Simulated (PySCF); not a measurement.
Gas-phase reaction: 2 TaCl3NH + 2 Cl2 → 2 TaCl5 + N2H2

Energies from PySCF, thermal terms from the rigid-rotor harmonic-oscillator model, ideal gas at 1 bar. † marks an energy on the PBE0/def2-TZVP geometry and frequencies; other levels use their own. MP2 freezes the core. All species are closed-shell singlets. Ta: scalar-relativistic def2 core potential, no spin-orbit coupling. TaCl3NH: computed as isolated molecules; such fragments, hydroxides, amides, oligomers or adducts are transient or little studied in the gas. MP2 isn't extrapolated to the basis-set limit.

M06-2X/def2-TZVP† gives ΔH°(298 K) = -328 kJ.

**Question.** What do MP2/def2-TZVPP†, LDA/def2-TZVP†, PBE0/def2-TZVP give?

**Answer.** MP2/def2-TZVPP†: -327 kJ; LDA/def2-TZVP†: -386 kJ; PBE0/def2-TZVP: -344 kJ. For scale, ΔH°(298 K) is -328 kJ at this level, -351 kJ at ωB97M-V/def2-TZVP†, and runs from -484 to -308 kJ over the 17 levels computed.
